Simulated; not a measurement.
Potential energy curve for HF, singlet.

Methods: RKS-PBE = restricted PBE/cc-pVTZ; NEVPT2 = SC NEVPT2 on CASSCF(8,5)/cc-pVTZ, frozen core; UKS-PBE = unrestricted PBE/cc-pVTZ; NEVPT4(SD) = FIC NEVPT4(SD) on CASSCF(8,5)/cc-pVTZ, frozen core; UCCSD(T) = CCSD(T) on UHF/cc-pVTZ, frozen core run with an electronic-structure code; MRCISD+Q = FIC MRCISD+Q on CASSCF(8,5)/cc-pVTZ, frozen core run with an electronic-structure code.

Cost and agreement with MRCISD+Q over the 22 points of the scan, with MRCISD+Q as yardstick. Costs are rough ratios of core time on shared cores, each with its mean field (Kohn-Sham runs search longer for lower solutions than correlated ones do); the miss is the largest difference from MRCISD+Q of the curve after the mean shift, in kJ/mol.

Question: Which is the cheapest of these levels that stays within 14 kJ/mol of MRCISD+Q?

Answer: NEVPT2.

```json
[
 {"level": "RKS-PBE", "relative cost": "1", "largest difference": "132.4"},
 {"level": "NEVPT2", "relative cost": "2", "largest difference": "12.5"},
 {"level": "UKS-PBE", "relative cost": "4", "largest difference": "23.1"},
 {"level": "NEVPT4(SD)", "relative cost": "4", "largest difference": "1.9"},
 {"level": "UCCSD(T)", "relative cost": "6", "largest difference": "15.5"}
]
```

Costs within a factor of two of each other count as equal.

The restricted form behind RKS-PBE keeps the bonding electrons paired and can't separate into open-shell fragments. The unrestricted determinant behind UKS-PBE is spin-contaminated at 1.86 to 3.61 Å (<S²> up to 0.9, against 0.00 for a pure singlet). The unrestricted determinant behind UCCSD(T) is spin-contaminated at 1.39 to 3.61 Å (<S²> up to 1.0, against 0.00 for a pure singlet).
